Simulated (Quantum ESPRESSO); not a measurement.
Rb$_{3}$ScCl$_{6}$, space group Fm-3m (No. 225):

```yaml
crystal:
  lattice:
    - [0.00000, 5.53928, 5.53928]
    - [5.53928, 0.00000, 5.53928]
    - [5.53928, 5.53928, 0.00000]
  atoms:
    - { symbol: Rb, position: [0.75000, 0.75000, 0.75000] }
    - { symbol: Rb, position: [0.25000, 0.25000, 0.25000] }
    - { symbol: Rb, position: [0.50000, 0.50000, 0.50000] }
    - { symbol: Sc, position: [0.00000, 0.00000, 0.00000] }
    - { symbol: Cl, position: [0.77587, 0.22413, 0.22413] }
    - { symbol: Cl, position: [0.22413, 0.77587, 0.77587] }
    - { symbol: Cl, position: [0.22413, 0.77587, 0.22413] }
    - { symbol: Cl, position: [0.77587, 0.22413, 0.77587] }
    - { symbol: Cl, position: [0.22413, 0.22413, 0.77587] }
    - { symbol: Cl, position: [0.77587, 0.77587, 0.22413] }
```
Geometry: a computed entry of the Materials Project; it was not checked against measured cells. It is Rb3ScCl6 in Fm-3m; whether this form has been observed was not checked. Stability against distortions was not tested. The run has no spin polarisation.

| site | Wyckoff letter | site symmetry |
|---|---|---|
| Rb1 | c | -43m |
| Rb2 | b | m-3m |
| Sc | a | m-3m |
| Cl | e | 4mm |

Cores are frozen. Against all-electron runs on small test molecules, this scheme's |Vzz| missed by −3 to −9 % on Cl.

Q: Where does symmetry force the field gradient to vanish or to be axial, and what does PBE PAW (JTH datasets; density from pw.x of a modified build of Quantum ESPRESSO, gradients reconstructed from it by a script) give?

A: 
```
site                                by symmetry  Vzz (a.u.)   η_Q
----  -----------------------------------------  ----------  ----
Rb1                       vanishes (cubic site)           0     –
Rb2                       vanishes (cubic site)           0     –
Sc                        vanishes (cubic site)           0     –
Cl    axial, η = 0 (an axis of order 3 or more)       0.431  0.00
```
